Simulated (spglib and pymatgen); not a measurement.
```cif
data_Cu3In3Y3
_chemical_formula_sum 'Y3 In3 Cu3'
_space_group_name_H-M_alt 'P-62m'
_space_group_IT_number 189
_space_group_name_Hall 'P -6 -2'
_cell_length_a 7.42988
_cell_length_b 7.42988
_cell_length_c 3.94742
_cell_angle_alpha 90.000
_cell_angle_beta 90.000
_cell_angle_gamma 120.000
loop_
_atom_site_label
_atom_site_type_symbol
_atom_site_symmetry_multiplicity
_atom_site_Wyckoff_symbol
_atom_site_fract_x
_atom_site_fract_y
_atom_site_fract_z
_atom_site_occupancy
Y1 Y 3 g 0.59039 0.59039 0.50000 1
In1 In 3 f 0.25350 0.25350 0.00000 1
Cu1 Cu 2 c 0.33333 0.66667 0.00000 1
Cu2 Cu 1 b 0.00000 0.00000 0.50000 1
```

Q: What layers does a cut along (101) meet, and what is the surface unit cell?

A: Surface mesh 7.430 Å × 8.413 Å, angle 116.2°, area 56.09 Å². The stacking repeats (up to a lateral shift) every 3.365 Å. Layers (atoms within 0.1 Å grouped), per mesh:

```csv
layer,height (Å),atoms,gap to next (Å)
1,0.00,Cu,0.27
2,0.27,In,0.55
3,0.82,Y,0.30
4,1.12,In,0.30
5,1.43,Y,0.55
6,1.97,In,0.27
7,2.24,Cu,0.56
8,2.80,Y Cu,0.56
```

Structure: Materials Project mp-1080624, relaxed with DFT. (spglib and pymatgen; tolerance 0.01 Å.)
